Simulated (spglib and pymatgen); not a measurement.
Simulated powder pattern, Fe Kα, λ = 1.93735 Å (kinematic, ideal powder, no thermal factors, no anomalous dispersion; the 14 strongest lines at most, above 1 %, up to 2θ = 90°):

```
2θ (°)  I/Imax (%)
------  ----------
17.61           10
38.60           12
46.48           22
47.79           21
53.56          100
54.68           41
56.77           65
59.93           12
67.00          6.0
68.92          7.9
71.77           25
82.75          9.9
88.19          5.2
89.10          3.8
```

### Question
Pick the candidate that matches the pattern.
A. DyVB4, Pbam (No. 55), a = 6.0000 Å, b = 11.6153 Å, c = 3.4366 Å, α = β = γ = 90.00°
B. GdVB4, Pbam (No. 55), a = 6.0254 Å, b = 11.6686 Å, c = 3.4728 Å, α = β = γ = 90.00°
C. V5Ge3B, P6₃/mcm (No. 193), a = b = 7.3064 Å, c = 4.9100 Å, α = β = 90.00°, γ = 120.00°
D. YVB4, Pbam (No. 55), a = 6.0090 Å, b = 11.6396 Å, c = 3.4530 Å, α = β = γ = 90.00°

### Answer
C, V5Ge3B, P6₃/mcm (No. 193), a = b = 7.3064 Å, c = 4.9100 Å, α = β = 90.00°, γ = 120.00°

Other candidates: DyVB4, DFT-relaxed, Materials Project mp-1191899; GdVB4, DFT-relaxed, Materials Project mp-1191160; YVB4, DFT-relaxed, Materials Project mp-1191641.

Coordinates from mp-1106398 of the Materials Project (computed, not measured). By spglib and pymatgen, symprec 0.01 Å.
